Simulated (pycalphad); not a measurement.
CALPHAD calculation (pycalphad, COST 507 light-alloy database (1999)), 1 atm. The data set is of 1999 and partly superseded. Phase fractions are per mole of atoms.

### Question
Give the equilibrium state of Cu-3.6Y (at.%) at 1025 K.

### Answer
```
T = 1025.00 K, P = 101325 Pa, N = 1 mol of atoms
G = -51441 J/mol, H = 16440 J/mol, S = 66.23 J/(mol K)  (SER reference)
chemical potentials (J/mol): Cu -47961, Y -144642
phase             fraction      x(Cu)       x(Y)
FCC_A1              0.7266     1.0000   2.82e-12
CU6Y                0.2734     0.8683     0.1317
```

### Question
Give the equilibrium state of Cu-3.6Y (at.%) at 1175 K.

### Answer
```
T = 1175.00 K, P = 101325 Pa, N = 1 mol of atoms
G = -61770 J/mol, H = 25691 J/mol, S = 74.44 J/(mol K)  (SER reference)
chemical potentials (J/mol): Cu -58144, Y -158857
phase             fraction      x(Cu)       x(Y)
FCC_A1              0.5862     1.0000   5.75e-12
LIQUID              0.4138     0.9130     0.0870
```

Database names, with the compositions (at.%) that they take in these runs: CU6Y: Cu 85-87 Y 13-15. FCC_A1 is fcc.
